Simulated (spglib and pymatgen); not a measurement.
Simulated powder pattern, Cu Kα1, λ = 1.54056 Å (kinematic, ideal powder, no thermal factors, no anomalous dispersion; the 14 strongest lines at most, above 1 %, up to 2θ = 90°):

```
2θ (°)  I/Imax (%)
------  ----------
17.17           13
21.25           24
24.19           20
24.99           32
25.75           13
29.98           29
30.21          100
35.06           29
38.75           12
40.85           15
41.31          8.3
41.86           11
45.90          9.1
47.39           13
```

Problem. To which candidate does the pattern belong?
A. PrHo3S6, P2₁/m (No. 11), a = 11.0423 Å, b = 3.9786 Å, c = 11.3122 Å, α = γ = 90.00°, β = 108.83°
B. Ag3SI, R3, hexagonal axes (No. 146), a = b = 7.0057 Å, c = 8.6006 Å, α = β = 90.00°, γ = 120.00°
C. PrSI, Pbca (No. 61), a = 7.1205 Å, b = 14.4886 Å, c = 7.3529 Å, α = β = γ = 90.00°
D. PrBS3, Pna2₁ (No. 33), a = 7.6674 Å, b = 6.0290 Å, c = 8.9775 Å, α = β = γ = 90.00°

Solution. C, PrSI, Pbca (No. 61), a = 7.1205 Å, b = 14.4886 Å, c = 7.3529 Å, α = β = γ = 90.00°

Other candidates: PrBS3, DFT-relaxed, Materials Project mp-862754; PrHo3S6, DFT-relaxed, Materials Project mp-1188730; Ag3SI, DFT-relaxed, Materials Project mp-22995.

Coordinates from mp-1209328 of the Materials Project (computed, not measured). Analysis: spglib and pymatgen, 0.01 Å.
